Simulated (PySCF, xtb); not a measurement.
C2H6FNSi, SMILES C=C[SiH](N)F.

GFN2-xTB (xtb) at its own geometry gives an orbital gap of 4.48 eV and a dipole moment of 1.74 D.

Geometry optimised at ωB97X-D3(BJ)/def2-SVP. The structure was generated by enumeration, and PubChem lists no compound with its InChIKey, so it may never have been made. The values are those of a single conformer.

**Question.** What does PBE/def2-TZVP run with PySCF give? (Estimate from the structure and the level; the computed values follow.)

**Answer.** gap 4.83 eV (levels -6.47 and -1.64 eV), dipole 1.77 D.
